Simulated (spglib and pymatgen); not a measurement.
```cif
data_Ga8Ni4Y4
_chemical_formula_sum 'Y4 Ga8 Ni4'
_space_group_name_H-M_alt 'Cmcm'
_space_group_IT_number 63
_space_group_name_Hall '-C 2c 2'
_cell_length_a 4.06314
_cell_length_b 10.17024
_cell_length_c 6.61848
_cell_angle_alpha 90.000
_cell_angle_beta 90.000
_cell_angle_gamma 90.000
loop_
_atom_site_label
_atom_site_type_symbol
_atom_site_symmetry_multiplicity
_atom_site_Wyckoff_symbol
_atom_site_fract_x
_atom_site_fract_y
_atom_site_fract_z
_atom_site_occupancy
Y1 Y 4 c 0.00000 0.06877 0.75000 1
Ga1 Ga 8 f 0.00000 0.64884 0.05510 1
Ni1 Ni 4 c 0.00000 0.21185 0.25000 1
```

Which lines does a powder of this crystal give with Mo Kα radiation (λ = 0.71073 Å)?

Simulated powder pattern, Mo Kα, λ = 0.71073 Å (kinematic, ideal powder, no thermal factors, no anomalous dispersion; the 30 strongest lines at most, above 1 %, up to 2θ = 45°):

| 2θ (°) | d (Å) | I/Imax (%) | hkl |
|---|---|---|---|
| 8.01 | 5.085 | 9.8 | (020) |
| 15.69 | 2.603 | 30 | (130) |
| 16.07 | 2.543 | 9.4 | (040) |
| 16.42 | 2.488 | 100 | (112) |
| 16.87 | 2.422 | 80 | (131) |
| 17.22 | 2.373 | 47 | (041) |
| 20.01 | 2.046 | 34 | (132) |
| 20.15 | 2.032 | 48 | (200) |
| 20.23 | 2.024 | 27 | (023) |
| 20.30 | 2.016 | 14 | (042) |
| 21.51 | 1.905 | 28 | (113) |
| 24.38 | 1.683 | 11 | (133) |
| 24.80 | 1.655 | 9.6 | (004) |
| 26.62 | 1.543 | 27 | (241) |
| 27.13 | 1.515 | 5.9 | (114) |
| 27.25 | 1.509 | 13 | (062) |
| 28.70 | 1.434 | 19 | (223) |
| 28.76 | 1.431 | 9.8 | (242) |
| 29.34 | 1.403 | 22 | (153) |
| 30.11 | 1.368 | 28 | (170) |
| 32.16 | 1.283 | 8.4 | (204) |
| 33.20 | 1.244 | 12 | (312)+(224) |
| 33.43 | 1.236 | 10 | (331) |
| 34.12 | 1.211 | 13 | (262) |
| 35.06 | 1.180 | 13 | (135) |
| 35.24 | 1.174 | 9.3 | (045) |
| 39.39 | 1.054 | 8.1 | (174) |
| 40.92 | 1.017 | 11 | (245) |
| 41.46 | 1.004 | 6.8 | (353) |
| 42.04 | 0.991 | 8.5 | (370) |

Coordinates from mp-11444 of the Materials Project (computed, not measured). By spglib and pymatgen, symprec 0.01 Å.
